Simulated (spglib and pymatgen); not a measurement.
Simulated powder pattern, Fe Kα, λ = 1.93735 Å (kinematic, ideal powder, no thermal factors, no anomalous dispersion; the 14 strongest lines at most, above 1 %, up to 2θ = 90°):

```json
[
 {"2θ (°)": "42.21", "I/Imax (%)": "39"},
 {"2θ (°)": "42.86", "I/Imax (%)": "62"},
 {"2θ (°)": "43.05", "I/Imax (%)": "26"},
 {"2θ (°)": "44.70", "I/Imax (%)": "100"},
 {"2θ (°)": "46.12", "I/Imax (%)": "30"},
 {"2θ (°)": "50.67", "I/Imax (%)": "17"},
 {"2θ (°)": "51.63", "I/Imax (%)": "46"},
 {"2θ (°)": "54.32", "I/Imax (%)": "16"},
 {"2θ (°)": "55.89", "I/Imax (%)": "39"},
 {"2θ (°)": "57.05", "I/Imax (%)": "16"},
 {"2θ (°)": "73.05", "I/Imax (%)": "11"},
 {"2θ (°)": "75.29", "I/Imax (%)": "15"},
 {"2θ (°)": "83.99", "I/Imax (%)": "11"},
 {"2θ (°)": "85.71", "I/Imax (%)": "23"}
]
```

Problem. Pick the candidate that matches the pattern.
A. TbAsO4, I4₁/amd, origin choice 1 (No. 141), a = b = 7.0896 Å, c = 6.3258 Å, α = β = γ = 90.00°
B. TbInPd, P-62m (No. 189), a = b = 7.7061 Å, c = 3.8242 Å, α = β = 90.00°, γ = 120.00°
C. TbAsPd, Pnma (No. 62), a = 7.0868 Å, b = 4.1343 Å, c = 7.9161 Å, α = β = γ = 90.00°
D. TbMgPd, P-62m (No. 189), a = b = 7.4345 Å, c = 4.0672 Å, α = β = 90.00°, γ = 120.00°

Solution. C, TbAsPd, Pnma (No. 62), a = 7.0868 Å, b = 4.1343 Å, c = 7.9161 Å, α = β = γ = 90.00°

Other candidates: TbMgPd, DFT-relaxed, Materials Project mp-1207014; TbInPd, DFT-relaxed, Materials Project mp-21308; TbAsO4, DFT-relaxed, Materials Project mp-3248.

Coordinates from mp-1101946 of the Materials Project (computed, not measured). Analysis: spglib and pymatgen, 0.01 Å.
